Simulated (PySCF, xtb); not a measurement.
p-xylylene (C₈H₈), SMILES C=c1ccc(=C)cc1.

Harmonic wavenumbers (cm⁻¹) from GFN2-xTB (xtb 6.7.1) at its own minimum, in rising order: 87, 239, 315, 337, 393, 439, 448, 593, 613, 673, 692, 786, 835, 842, 843, 850, 856, 928, 929, 943, 959, 966, 1139, 1193, 1268, 1321, 1330, 1398, 1411, 1426, 1584, 1610, 1635, 1647, 3062, 3063, 3076, 3078, 3106, 3107, 3135, 3135.

What does PBE-D3(BJ)/def2-SVP (PySCF) give at its own minimum? (Estimate from the structure and the level; the computed values follow.)

109, 274, 314, 369, 386, 455, 478, 612, 625, 668, 742, 772, 808, 811, 814, 845, 861, 922, 954, 956, 974, 977, 1111, 1154, 1262, 1307, 1335, 1356, 1415, 1438, 1557, 1588, 1622, 1661, 3081, 3082, 3102, 3102, 3119, 3122, 3185, 3185. Paired by order, the mean absolute difference is 20 cm⁻¹ and the zero-point energies are 80.5 and 80.8 kcal/mol.
